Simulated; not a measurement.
Input (CCSD(T)/def2-SVPD):

Input for the program:
```yaml
crystal:
  periodic: [false, false, false]
  atoms:
    - {symbol: Mo, position_ang: [0.00238230, 0.00785297, -0.21397566]}
    - {symbol: F, position_ang: [1.73549190, 0.00011093, 0.51933710]}
    - {symbol: F, position_ang: [-1.74660930, -0.03675815, 0.47921597]}
basis:
  gaussian:
    orbitals: def2-SVPD
magnetization: {spin_polarized: true, initial_magnetization: 4}
correlation: {method: ccsd_t, electrons: outside_noble_gas}
output: {forces: true}
```

Output:

```
Functional definition: HF
integrals: 0.11 GiB planned
769 factors; integrals over basis functions are off by at most 4.0e-4 eV
mean field: 0.25 GiB planned
mean field evaluation 1: about -7243.8913 eV, gradient 2.7e1 eV
mean field evaluation 2: about -7244.0231 eV, gradient 2.7e1 eV
mean field evaluation 4: about -7247.5393 eV, gradient 3.8e0 eV
mean field evaluation 8: about -7247.8201 eV, gradient 3.3e-1 eV
mean field evaluation 16: about -7237.7115 eV, gradient 2.6e1 eV
mean field evaluation 32: about -7247.8087 eV, gradient 1.4e0 eV
mean field evaluation 64: about -7246.8726 eV, gradient 1.7e-3 eV
mean field evaluation 96: about -7246.8726 eV, gradient 6.3e-3 eV
mean field evaluation 128: about -7245.8630 eV, gradient 1.6e-1 eV
mean field evaluation 160: about -7242.1012 eV, gradient 5.1e-1 eV
mean field evaluation 192: about -7244.3557 eV, gradient 2.0e-3 eV
mean field evaluation 224: about -7246.7556 eV, gradient 5.1e-4 eV
mean field evaluation 256: about -7245.8601 eV, gradient 7.7e-4 eV
mean field evaluation 288: about -7245.5426 eV, gradient 6.1e0 eV
mean field evaluation 320: about -7243.2205 eV, gradient 6.4e-1 eV
mean field evaluation 352: about -7244.3555 eV, gradient 8.3e-2 eV
mean field evaluation 384: about -7243.1798 eV, gradient 2.2e-1 eV
mean field evaluation 416: about -7246.8720 eV, gradient 1.5e-1 eV
mean field evaluation 448: about -7245.8604 eV, gradient 1.5e-1 eV
mean field evaluation 480: about -7242.9423 eV, gradient 3.2e0 eV
mean field evaluation 512: about -7239.0018 eV, gradient 6.6e0 eV
mean field evaluation 544: about -7246.7550 eV, gradient 5.0e-2 eV
mean field -7247.82194653 eV, -266.3525437849 hartree, gradient 7.2e-6 eV, S^2 6.011589; 11 other end points of the search recorded, 0 dependent functions left out
determinant -7247.82194653 eV, -266.3525437849 hartree, with singles and doubles -7261.31727894 eV, -266.8484881033 hartree
determinant -7246.87265081 eV, -266.3176578107 hartree, with singles and doubles -7260.40786411 eV, -266.8150677248 hartree
determinant -7246.75560983 eV, -266.3133566340 hartree, with singles and doubles -7260.04981101 eV, -266.8019095160 hartree
determinant -7245.86425179 eV, -266.2805998301 hartree, with singles and doubles -7259.28547694 eV, -266.7738207571 hartree
determinant -7245.86011913 eV, -266.2804479575 hartree, with singles and doubles -7259.27281934 eV, -266.7733555990 hartree
determinant -7244.35568998 eV, -266.2251612061 hartree, with singles and doubles -7257.85844940 eV, -266.7213784621 hartree
6 core orbitals not correlated
reference -7247.82194653 eV, -266.3525437849 hartree; 12, 8 occupied and 62, 66 virtual orbitals, 769 factors
densities: 0.64 GiB planned
second order -13.37080472 eV of doubles, -0.00000000 eV of singles
coupled cluster: 0.46 GiB planned
cycle   1  -13.49749780 eV  change   -2.2e-3 eV  update   1.4e-3
cycle   2  -13.49760641 eV  change   -1.1e-4 eV  update   8.9e-4
cycle   3  -13.49752638 eV  change    8.0e-5 eV  update   4.9e-4
cycle   4  -13.49791636 eV  change   -3.9e-4 eV  update   1.3e-4
cycle   5  -13.49806604 eV  change   -1.5e-4 eV  update   5.7e-5
cycle   6  -13.49805264 eV  change    1.3e-5 eV  update   2.2e-5
cycle   7  -13.49805625 eV  change   -3.6e-6 eV  update   1.1e-5
cycle   8  -13.49804139 eV  change    1.5e-5 eV  update   3.5e-6
cycle   9  -13.49803696 eV  change    4.4e-6 eV  update   1.5e-6
cycle  10  -13.49803657 eV  change    3.9e-7 eV  update   6.7e-7
cycle  11  -13.49803764 eV  change   -1.1e-6 eV  update   2.9e-7
perturbative correction -0.38534482 eV, -0.0141611609 hartree
the calculation of the forces begins
Total energy: -7261.70532899 eV, -266.8627486798 hartree
Atom 0 at     0.002382     0.007853    -0.213976 Å, force     0.005366     0.017689    -0.481976 eV/Å
Atom 1 at     1.735492     0.000111     0.519337 Å, force     0.652857    -0.001903     0.248541 eV/Å
Atom 2 at    -1.746609    -0.036758     0.479216 Å, force    -0.658223    -0.015785     0.233435 eV/Å
Dipole moment:     0.005361     0.017673    -0.481561 e Å
```

The spin state was set by rule; other spins were not relaxed.
